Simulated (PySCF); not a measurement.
Gas-phase reaction: Zn(OH)₂ + 2 HF → ZnH₂ + 2 F + 2 OH

Method: PySCF energies (xtb for GFN2) plus ideal-gas RRHO corrections (1 bar). † marks an energy on the PBE0/def2-TZVP geometry and frequencies; other levels use their own. Open shells (unrestricted): F (multiplicity 2, electronic degeneracy 6), OH (multiplicity 2, electronic degeneracy 4); the rest are closed-shell singlets. GFN2 has no spin-polarisation term. Spin-orbit splitting is ignored; it lowers the true energy and changes the entropy of F, OH. B3LYP is the form with VWN-RPA correlation. Zn: all electrons, no relativistic terms. No R ln 2 is added for the mirror-image form of Zn(OH)₂. Zn(OH)₂, ZnH₂: computed as isolated molecules; such fragments, hydroxides, amides, oligomers or adducts are transient or little studied in the gas. The harmonic model lacks anharmonicity and excited electronic states, which grow with temperature; levels with a mode under 35 cm⁻¹ are left out. Warning, point group unlike the PBE0 one: Zn(OH)₂ (GFN2-xTB).

ΔH° and ΔS° at 298 K: B3LYP/def2-TZVP† 1240 kJ, 257 J/K; BLYP/def2-TZVP† 1273 kJ, 257 J/K; GFN2-xTB 1212 kJ, 252 J/K; PBE/def2-SVP 1297 kJ, 255 J/K.

Task: With the heat capacities included, give log10 K (1 bar) at 500, 800, 1000, 1600, 2000 K from B3LYP/def2-TZVP†, BLYP/def2-TZVP†, GFN2-xTB, PBE/def2-SVP.

Result: 
| T (K) | B3LYP/def2-TZVP† | BLYP/def2-TZVP† | GFN2-xTB | PBE/def2-SVP |
|---|---|---|---|---|
| 500 | -116.1 | -119.5 | -113.4 | -122.1 |
| 800 | -67.4 | -69.6 | -65.8 | -71.2 |
| 1000 | -51.2 | -52.9 | -50.0 | -54.3 |
| 1600 | -26.8 | -27.9 | -26.1 | -28.7 |
| 2000 | -18.7 | -19.5 | -18.2 | -20.2 |
